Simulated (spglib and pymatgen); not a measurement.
Space group P6₃/mmc (No. 194); a = b = 4.696 Å, c = 7.685 Å, α = β = 90.00°, γ = 120.00°

| atom | site | symmetry | x | y | z |
|---|---|---|---|---|---|
| Nd | 2a | -3m. | 0.0000 | 0.0000 | 0.0000 |
| Zn | 2d | -6m2 | 0.6667 | 0.3333 | 0.2500 |
| In | 2c | -6m2 | 0.3333 | 0.6667 | 0.2500 |

In a 2×2×2 supercell of the conventional cell, repeated periodically, the Zn atom at (0.6667, 0.3333, 0.2500) of the first cell is removed; no atom relaxes.

Q: Which space group has the crystal after this change?

A: Hexagonal, point group -6m2 (order 12, from 24), Pearson symbol hP47. Geometry alone; nothing is said of energy. Sites in one of the equivalent settings:

Space group P-6m2 (No. 187); a = b = 9.391 Å, c = 15.370 Å, α = β = 90.00°, γ = 120.00°

```tsv
atom	site	symmetry	x	y	z
Nd	6n	.m.	0.1667	0.3333	0.1250
Nd	6n	.m.	0.1667	0.3333	0.3750
Nd	2i	3m.	0.6667	0.3333	0.1250
Nd	2i	3m.	0.6667	0.3333	0.3750
Zn	1b	-6m2	0.0000	0.0000	0.5000
Zn	3j	mm2	0.0000	0.5000	0.0000
Zn	3k	mm2	0.5000	0.5000	0.5000
Zn	6n	.m.	0.3333	0.1667	0.2500
Zn	2h	3m.	0.3333	0.6667	0.2500
In	2g	3m.	0.0000	0.0000	0.2500
In	6n	.m.	0.5000	0.5000	0.2500
In	3j	mm2	0.3333	0.1667	0.0000
In	3k	mm2	0.3333	0.1667	0.5000
In	1c	-6m2	0.3333	0.6667	0.0000
In	1d	-6m2	0.3333	0.6667	0.5000
```

Structure: Materials Project mp-1018822, relaxed with DFT. Analysis: spglib and pymatgen, 0.01 Å.
